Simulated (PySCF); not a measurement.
Gas-phase reaction: 4 Cl₂ + 4 GeHCl ⇌ 3 GeCl₄ + GeH₄

Energies from PySCF, thermal terms from the rigid-rotor harmonic-oscillator model, ideal gas at 1 bar. † marks an energy on the PBE0/def2-TZVP geometry and frequencies; other levels use their own. CCSD(T) freezes the core. All species are closed-shell singlets. B3LYP is the form with VWN-RPA correlation. Ge: all electrons, no relativistic terms. GeHCl: computed as isolated molecules; such fragments, hydroxides, amides, oligomers or adducts are transient or little studied in the gas. CCSD(T) isn't extrapolated to the basis-set limit; its ΔH°(298 K) is -1730.8 kJ in def2-SVP and -1706.6 kJ in def2-TZVPP. The harmonic model lacks anharmonicity and excited electronic states, which grow with temperature; levels with a mode under 35 cm⁻¹ are left out.

ΔH° and ΔS° at 298 K: B3LYP/def2-TZVP† -1480 kJ, -684 J/K; CCSD(T)/def2-TZVPP† -1707 kJ, -684 J/K; PBE/def2-TZVP† -1515 kJ, -684 J/K; PBE0/def2-SVP† -1726 kJ, -684 J/K; PBE0/def2-TZVP -1629 kJ, -684 J/K.

### Question
With the heat capacities included, give log10 K (1 bar) at 600, 800, 1400, 1600, 1800 K from B3LYP/def2-TZVP†, CCSD(T)/def2-TZVPP†, PBE/def2-TZVP†, PBE0/def2-SVP†, PBE0/def2-TZVP.

### Answer
```json
[
 {"T (K)": "600", "B3LYP/def2-TZVP†": "93.4", "CCSD(T)/def2-TZVPP†": "113.2", "PBE/def2-TZVP†": "96.5", "PBE0/def2-SVP†": "114.8", "PBE0/def2-TZVP": "106.4"},
 {"T (K)": "800", "B3LYP/def2-TZVP†": "61.5", "CCSD(T)/def2-TZVPP†": "76.3", "PBE/def2-TZVP†": "63.8", "PBE0/def2-SVP†": "77.6", "PBE0/def2-TZVP": "71.3"},
 {"T (K)": "1400", "B3LYP/def2-TZVP†": "20.9", "CCSD(T)/def2-TZVPP†": "29.4", "PBE/def2-TZVP†": "22.3", "PBE0/def2-SVP†": "30.1", "PBE0/def2-TZVP": "26.5"},
 {"T (K)": "1600", "B3LYP/def2-TZVP†": "14.3", "CCSD(T)/def2-TZVPP†": "21.7", "PBE/def2-TZVP†": "15.4", "PBE0/def2-SVP†": "22.3", "PBE0/def2-TZVP": "19.2"},
 {"T (K)": "1800", "B3LYP/def2-TZVP†": "9.1", "CCSD(T)/def2-TZVPP†": "15.7", "PBE/def2-TZVP†": "10.1", "PBE0/def2-SVP†": "16.3", "PBE0/def2-TZVP": "13.5"}
]
```
